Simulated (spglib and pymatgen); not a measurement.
## Ti3Pb: a form to analyse

```cif
data_Pb2Ti6
_chemical_formula_sum 'Ti6 Pb2'
_space_group_name_H-M_alt 'P63/mmc'
_space_group_IT_number 194
_space_group_name_Hall '-P 6c 2c'
_cell_length_a 5.95498
_cell_length_b 5.95498
_cell_length_c 4.80581
_cell_angle_alpha 90.000
_cell_angle_beta 90.000
_cell_angle_gamma 120.000
loop_
_atom_site_label
_atom_site_type_symbol
_atom_site_symmetry_multiplicity
_atom_site_Wyckoff_symbol
_atom_site_fract_x
_atom_site_fract_y
_atom_site_fract_z
_atom_site_occupancy
Ti1 Ti 6 h 0.16162 0.32325 0.25000 1
Pb1 Pb 2 d 0.66667 0.33333 0.25000 1
```

Task: Compute the powder pattern for Co Kα radiation (λ = 1.79026 Å).

Result: Simulated powder pattern, Co Kα, λ = 1.79026 Å (kinematic, ideal powder, no thermal factors, no anomalous dispersion; the 30 strongest lines at most, above 1 %, up to 2θ = 90°):

| 2θ (°) | d (Å) | I/Imax (%) | hkl |
|---|---|---|---|
| 19.99 | 5.157 | 23 | (1 0 -1 0) |
| 29.50 | 3.516 | 69 | (1 0 -1 1) |
| 34.99 | 2.977 | 29 | (1 1 -2 0) |
| 40.63 | 2.579 | 24 | (2 0 -2 0) |
| 43.74 | 2.403 | 26 | (0002) |
| 46.40 | 2.272 | 100 | (2 0 -2 1) |
| 48.53 | 2.178 | 5.5 | (1 0 -1 2) |
| 54.67 | 1.949 | 5.7 | (2 1 -3 0) |
| 57.20 | 1.870 | 16 | (1 1 -2 2) |
| 59.41 | 1.806 | 20 | (2 1 -3 1) |
| 61.22 | 1.758 | 15 | (2 0 -2 2) |
| 62.76 | 1.719 | 6.2 | (3 0 -3 0) |
| 71.62 | 1.530 | 6.8 | (1 0 -1 3) |
| 72.50 | 1.514 | 5.3 | (2 1 -3 2) |
| 73.92 | 1.489 | 17 | (2 2 -4 0) |
| 77.48 | 1.430 | 1.6 | (3 1 -4 0) |
| 79.62 | 1.398 | 6.8 | (3 0 -3 2) |
| 81.53 | 1.371 | 10 | (3 1 -4 1) |
| 82.27 | 1.361 | 19 | (2 0 -2 3) |
| 87.94 | 1.289 | 2.8 | (4 0 -4 0) |

Coordinates from mp-866184 of the Materials Project (computed, not measured). By spglib and pymatgen, symprec 0.01 Å.
